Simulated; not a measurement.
Input and output of a self-consistent single point for LiScF4 (I4_1/a, 12 atoms in the cell) (unnamed code).

Method of the run: HSE06, default PAW files made with PBE (plane waves; the unnamed code).

```xyz
12
Lattice="-2.5844 2.5844 5.2019 2.5844 -2.5844 5.2019 2.5844 2.5844 -5.2019" Properties=species:S:1:pos:R:3 pbc="T T T"
Li     0.0000     0.0000     0.0000
Li     0.0000     2.5844     2.6010
Sc     2.5844     0.0000     2.6010
Sc     0.0000     0.0000     5.2019
F      1.4969     0.9211     0.8372
F      1.6633     1.4969    -1.7638
F      1.0875     1.6633     6.0391
F      0.9211     1.0875     3.4382
F      1.0875    -0.9211     6.9657
F      0.9211     3.6719    -0.8372
F      1.4969     3.5056     1.7638
F      1.6633    -1.0875     4.3647
```

Reference input (self-consistent single point, DFT, HSE06, plane waves, default PAW files made with PBE): basis.ecutwfc = 420 eV; kpoints.mp_grid.grid = 3 3 3; hamiltonian.xc = hse06; hamiltonian.pseudopotentials = {kind: paw} (the program's default PAW files); scf.occupations.method = fixed. This run's input differs from it in these lines:

Input for the unnamed code:
```diff
@@ -19,3 +19,3 @@
 basis:
-  ecutwfc: 420.0
+  ecutwfc: 295.0
 kpoints:
```

Output, abridged:

```
   [... inner SCF lines left out ...]
SCF 1 stopped early in 4 iterations: F = -11162.444201 eV  dr2 = 1.41e-3
Functional: x = pbe(κ = 0.804, μ = 0.2195149727645171) + 0.25 (exact − pbe) at short range (hse, ω = 0.20786987370883472 Å⁻¹), c = pbe(β = 0.06672455060314922); HSE06 as pw.x's `hse` composes it (authors' and Libxc's form: `xc: wpbeh`)
Exchange kernel: α = 0.2500, screened, ω = 0.2079 Å⁻¹, Wigner–Seitz truncation, v(0) = 1034.3675 eV·Å³, q-mesh 3×3×3, nearest image of the exchange supercell L = 15.51 Å, pair-density grid 24×24×24, without the augmentation charges, whose exchange [...]
   [... lines left out ...]
hybrid outer 2: dexx = +2.509e-6 eV, tail = 5.80e-8 eV, Δε = 1.14e-3 eV (about 2.70e-5 eV left of the loop's levels), ΔF = 1.90e-2 eV/Å (tail 2.14e-3)
Exchange kernel: α = 0.2500, screened, ω = 0.2079 Å⁻¹, Wigner–Seitz truncation, v(0) = 1034.3675 eV·Å³, q-mesh 3×3×3, nearest image of the exchange supercell L = 15.51 Å, pair-density grid 24×24×24, without the augmentation charges, whose exchange [...]
SCF 4 converged in 2 iterations: F = -11162.997463 eV  dr2 = 1.94e-10
hybrid outer 3: dexx = +1.139e-9 eV, tail = 5.00e-10 eV, Δε = 7.91e-5 eV (about 9.30e-6 eV left of the loop's levels), ΔF = 3.00e-4 eV/Å (tail 1.58e-4)
hybrid SCF converged: 3 outer / 12 inner (+4 warm-up), last move |dexx| = 1.14e-9 eV, tail = 5.00e-10 eV
Stability not checked (fock_operator)
Free energy (F): -11162.997463 eV
Frozen-core exchange: fock
Internal energy: -11162.997463 eV  (E = F + TS)
E sigma→0 (E₀):  -11162.997463 eV
Fermi energy:    0.363323 eV
--- Forces (eV/Å), atoms counted from 1 ---
  atom   1  Li     0.00000000     0.00000000     0.00000000
  atom   2  Li     0.00000000     0.00000000     0.00000000
  atom   3  Sc     0.00000000     0.00000000     0.00000000
  atom   4  Sc     0.00000000     0.00000000     0.00000000
   [... lines left out ...]
  atom  12  F     -0.22517682     0.37716619    -0.04139423
--- Stress (GPa, compression-positive) ---
      -10.164210       0.000006       0.000000
       -0.000006     -10.164210       0.000000
       -0.000000       0.000000      -9.889052
  P = ⅓ Tr σ = -10.0725 GPa (-100.725 kbar)
  The stress holds the Pulay correction. Without it, at fixed plane waves, as pw.x and ABINIT print it: P = -51.3632 GPa
```

The run converged, with 16 iterations in all over 4 SCF loops. Against the reference run the free energy goes up by 454 meV/atom, the pressure goes from -9.71 to -10.07 GPa, the largest force goes from 0.420 to 0.441 eV/Å and the gap on the mesh goes from 8.222 to 8.237 eV.

The starting cell comes from a database of computed structures (which also holds hypothetical and non-ambient phases and stackings), without a prior relaxation at this level. Its lattice was rescaled by a random factor within 2.5 % of one. The unnamed code's pressure includes its estimate of the finite-basis (Pulay) stress. Without the estimate this run gives -51.36 GPa. The cutoff lies below the one recommended for these files.
